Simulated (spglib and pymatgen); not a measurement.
Simulated powder pattern, Cu Kα, λ = 1.54184 Å (kinematic, ideal powder, no thermal factors, no anomalous dispersion; the 14 strongest lines at most, above 1 %, up to 2θ = 90°):

```csv
2θ (°),I/Imax (%)
22.79,100
28.72,35
29.21,42
31.10,56
35.82,14
42.84,44
46.54,16
46.87,39
47.47,17
51.18,14
57.57,17
64.04,13
68.63,10
69.21,11
```

Task: To which candidate does the pattern belong?
A) CuH4(OF)2, C2/m (No. 12), a = 7.4165 Å, b = 7.3498 Å, c = 3.3380 Å, α = γ = 90.00°, β = 110.66°
B) HgHOF, P2₁2₁2₁ (No. 19), a = 5.0132 Å, b = 6.2176 Å, c = 7.0221 Å, α = β = γ = 90.00°
C) CuH4(OF)2, C2/m (No. 12), a = 6.8166 Å, b = 7.3377 Å, c = 3.3775 Å, α = γ = 90.00°, β = 110.86°
D) KH4O2F, Pmc2₁ (No. 26), a = 4.1265 Å, b = 5.1936 Å, c = 8.8560 Å, α = β = γ = 90.00°

Result: B, HgHOF, P2₁2₁2₁ (No. 19), a = 5.0132 Å, b = 6.2176 Å, c = 7.0221 Å, α = β = γ = 90.00°

Other candidates: KH4O2F, DFT-relaxed, Materials Project mp-983327; CuH4(OF)2, DFT-relaxed, Materials Project mp-23795; CuH4(OF)2, DFT-relaxed, Materials Project mp-632759.

Structure: Materials Project mp-23844, relaxed with DFT. Worked out with spglib and pymatgen to 0.01 Å.
